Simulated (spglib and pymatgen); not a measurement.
Space group P6₃/mmc (No. 194); a = b = 3.170 Å, c = 13.695 Å, α = β = 90.00°, γ = 120.00°

```json
[
 {"atom": "Ti", "site": "4f", "symmetry": "3m.", "x": "0.3333", "y": "0.6667", "z": "0.0813"},
 {"atom": "Sn", "site": "2d", "symmetry": "-6m2", "x": "0.6667", "y": "0.3333", "z": "0.2500"},
 {"atom": "C", "site": "2a", "symmetry": "-3m.", "x": "0.0000", "y": "0.0000", "z": "0.0000"}
]
```

All C atoms are moved by 0.15 Å along [010], the rest is kept.

Q: What space group results, and how do the sites split?

A: Orthorhombic, point group mm2 (order 4, from 24), Pearson symbol oS16. (No energy is implied.) Sites in one of the equivalent settings:

Space group Ama2 (No. 40); a = 13.695 Å, b = 5.491 Å, c = 3.170 Å, α = β = γ = 90.00°

```csv
atom,site,symmetry,x,y,z
Ti,8c,1,0.0813,0.1667,0.5000
Sn,4b,m..,0.2500,0.3333,0.0000
C,4a,..2,0.0000,0.0000,0.0473
```

Structure: Materials Project mp-3871, relaxed with DFT. (spglib and pymatgen; tolerance 0.01 Å.)
